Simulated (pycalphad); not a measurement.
CALPHAD calculation (pycalphad, COST 507 light-alloy database (1999)), 1 atm. The database dates from 1999; later assessments differ in places, in temperatures and in the compounds included. Diffusion is slow at the low end, where real alloys seldom reach equilibrium.

Problem. How does the equilibrium phase assembly of Ti-76.1Al (at.%) change on cooling from 2327 °C to 227 °C?

Solution. 
| T (°C) | phases above | phases below |
|---|---|---|
| 1368.6 | liquid | AL3M_D022 + liquid |
| 664.9 | AL3M_D022 + liquid | AL3M_D022 + fcc |
Changes were sought between steps of 100 K, so a narrower field can be missed.

Database names, with the compositions (at.%) that they take in these runs: AL3M_D022: Al 74 Ti 25.
